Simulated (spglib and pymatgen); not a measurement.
**Rb2CoF4 structure problem**

Space group I4/mmm (No. 139); a = b = 4.2037 Å, c = 13.8779 Å, α = β = γ = 90.00°

| atom | site | symmetry | x | y | z |
|---|---|---|---|---|---|
| Rb | 4e | 4mm | 0.0000 | 0.0000 | 0.3548 |
| Co | 2a | 4/mmm | 0.0000 | 0.0000 | 0.0000 |
| F | 4c | mmm. | 0.0000 | 0.5000 | 0.0000 |
| F | 4e | 4mm | 0.0000 | 0.0000 | 0.1467 |

Task: Which lines does a powder of this crystal give with Ag Kα radiation (λ = 0.560885 Å)?

Result: Simulated powder pattern, Ag Kα, λ = 0.560885 Å (kinematic, ideal powder, no thermal factors, no anomalous dispersion; the 30 strongest lines at most, above 1 %, up to 2θ = 30°):

| 2θ (°) | d (Å) | I/Imax (%) | hkl |
|---|---|---|---|
| 4.63 | 6.939 | 12 | (002) |
| 9.27 | 3.469 | 6.6 | (004) |
| 10.34 | 3.111 | 100 | (103) |
| 10.83 | 2.972 | 73 | (110) |
| 13.91 | 2.316 | 9.7 | (105) |
| 13.93 | 2.313 | 21 | (006) |
| 14.27 | 2.257 | 33 | (114) |
| 15.34 | 2.102 | 51 | (200) |
| 17.67 | 1.825 | 21 | (116) |
| 17.95 | 1.798 | 4.8 | (204) |
| 18.00 | 1.793 | 3.8 | (107) |
| 18.53 | 1.742 | 43 | (213) |
| 18.61 | 1.735 | 6.3 | (008) |
| 20.76 | 1.557 | 6.0 | (215) |
| 20.77 | 1.556 | 25 | (206) |
| 21.58 | 1.498 | 6.9 | (118) |
| 21.75 | 1.486 | 17 | (220) |
| 22.34 | 1.448 | 4.0 | (109) |
| 23.73 | 1.364 | 3.9 | (217) |
| 24.14 | 1.341 | 9.9 | (303) |
| 24.20 | 1.338 | 10 | (208) |
| 24.36 | 1.329 | 15 | (310) |
| 25.77 | 1.257 | 6.3 | (1 1 10) |
| 25.92 | 1.250 | 12 | (226) |
| 26.11 | 1.241 | 9.5 | (314) |
| 26.84 | 1.208 | 6.3 | (1 0 11) |
| 27.21 | 1.192 | 4.3 | (219) |
| 28.17 | 1.153 | 9.8 | (316) |
| 28.73 | 1.131 | 12 | (323) |
| 28.77 | 1.129 | 5.7 | (228) |

Structure: Materials Project mp-559959, relaxed with DFT. Analysis: spglib and pymatgen, 0.01 Å.
